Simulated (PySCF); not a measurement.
Gas-phase reaction: 2 MgH + 4 HBr → 2 MgBr2 + 3 H2

Computed with PySCF and rigid-rotor harmonic-oscillator thermochemistry at 1 bar. 'Table' is the NASA 1993 thermochemical table (part measured, part estimated). After a fit of one offset per element over all species, the range-separated, M06-2X, PBE0/def2-QZVP and CCSD(T)/def2-TZVPP enthalpies, where run, lie to one side of the table for MgH (+41 kJ/mol): a fault of the table's entry, another state or a shared error of the levels is possible; this was not checked at source. S°(298 K) at PBE0/def2-TZVP differs from the NASA 1993 table for MgBr2 (-5 J/mol/K); whether the harmonic model or the table's entry is off was not settled. † marks an energy on the PBE0/def2-TZVP geometry and frequencies; other levels use their own. CCSD(T) freezes the core. 6-31G* has spherical d functions here. Open shells (unrestricted): MgH (multiplicity 2); the rest are closed-shell singlets. B3LYP is the form with VWN-RPA correlation. For Mg the outer core is correlated in a valence basis, which is rough. Br: all electrons, no relativistic terms. For this reaction the table lies outside the span of B3LYP, CCSD(T), M06-2X, MP2, PBE0, r2SCAN, ωB97M-V, ωB97X-V in their largest bases here; which side is off was not settled. CCSD(T) isn't extrapolated to the basis-set limit; its ΔH°(298 K) is -871.4 kJ in def2-SVP and -874.4 kJ in def2-TZVPP. The harmonic model lacks anharmonicity and excited electronic states, which grow with temperature; levels with a mode under 35 cm⁻¹ are left out. Soft modes under 120 cm⁻¹ make the harmonic entropy rough for MgBr2. The table's entry may be an old estimate for MgH, MgBr2 (not checked at source).

log10 K (1 bar standard state):

```json
[
 {"T (K)": "600", "table": "60.0", "B3LYP/6-31G*": "68.3", "B3LYP/def2-TZVP†": "65.8", "CCSD(T)/def2-SVP†": "65.8", "CCSD(T)/def2-TZVPP†": "66.1", "M06-2X/def2-TZVP†": "70.2"},
 {"T (K)": "1000", "table": "32.6", "B3LYP/6-31G*": "37.4", "B3LYP/def2-TZVP†": "35.9", "CCSD(T)/def2-SVP†": "35.9", "CCSD(T)/def2-TZVPP†": "36.1", "M06-2X/def2-TZVP†": "38.5"},
 {"T (K)": "1200", "table": "25.9", "B3LYP/6-31G*": "29.7", "B3LYP/def2-TZVP†": "28.5", "CCSD(T)/def2-SVP†": "28.5", "CCSD(T)/def2-TZVPP†": "28.6", "M06-2X/def2-TZVP†": "30.7"},
 {"T (K)": "1600", "table": "17.4", "B3LYP/6-31G*": "20.1", "B3LYP/def2-TZVP†": "19.2", "CCSD(T)/def2-SVP†": "19.2", "CCSD(T)/def2-TZVPP†": "19.3", "M06-2X/def2-TZVP†": "20.9"},
 {"T (K)": "2000", "table": "12.3", "B3LYP/6-31G*": "14.4", "B3LYP/def2-TZVP†": "13.7", "CCSD(T)/def2-SVP†": "13.7", "CCSD(T)/def2-TZVPP†": "13.8", "M06-2X/def2-TZVP†": "15.0"}
]
```
Ten kJ in ΔG° is worth 0.87 decades in K at 600 K and 0.26 at 2000 K.
